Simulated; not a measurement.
Several settings converged on TiAl (P4mm, 2 atoms in the cell)

```
TiAl
1.0
    2.84415     0.00000     0.00000
    0.00000     2.84415     0.00000
    0.00000     0.00000     4.09035
Ti Al
1 1
Direct
  0.00000   0.00000   0.01222
  0.50000   0.50000   0.50000
```

Base method: PBE (plane waves, PAW).

Base settings: basis.ecutwfc = 420 eV; kpoints.mp_grid.grid = 12 12 8; hamiltonian.xc = pbe; hamiltonian.pseudopotentials = {kind: paw} (the program's default PAW files); scf.occupations.method = gaussian; scf.occupations.width = 0.1 eV.

**The width of Gaussian smearing**

In this ladder: kpoints.mp_grid.grid = 20 20 13.

Narrow widths need finer meshes than wide ones, so the last steps can hold mesh noise.

```csv
scf.occupations.width,free energy less the last step's (meV/atom),energy extrapolated to zero width less the last step's (meV/atom)
1 eV,-216.94,-4.15
0.5 eV,-55.92,-1.21
0.3 eV,-19.91,0.12
0.2 eV,-8.44,0.11
0.1 eV,-1.68,-0.06
0.05 eV,0.00,0.00
```

Widest scf.occupations.width that holds the energy extrapolated to zero width within 1 meV/atom of the last step, with all finer ones: 0.3 eV; the step before is off by 1.2 meV/atom.

Widest scf.occupations.width that holds the free energy within 5 meV/atom of the last step, with all finer ones: 0.1 eV; the step before is off by 8.4 meV/atom.

The extrapolation to zero width removes most of the smearing's effect on the energy.

**The width of cold smearing**

In this ladder: kpoints.mp_grid.grid = 20 20 13; scf.occupations.method = cold.

Narrow widths need finer meshes than wide ones, so the last steps can hold mesh noise.

```csv
scf.occupations.width,free energy less the last step's (meV/atom)
1 eV,-7.03
0.5 eV,2.31
0.3 eV,2.39
0.2 eV,1.23
0.1 eV,0.15
0.05 eV,0.00
```

Widest scf.occupations.width that holds the free energy within 2 meV/atom of the last step, with all finer ones: 0.2 eV; the step before is off by 2.4 meV/atom.

Two neighbours can agree and both be off: 0.5 eV and 0.3 eV differ by 0.07 meV/atom in the free energy, yet lie about 2.4 meV/atom from the last step.

On the base run: the starting cell has typed, rounded lattice constants, without a prior relaxation at this level. Its lattice was rescaled by up to half a per cent. One atom was moved a little off its site on purpose. Spin polarisation is off.

Keys are those of the program.
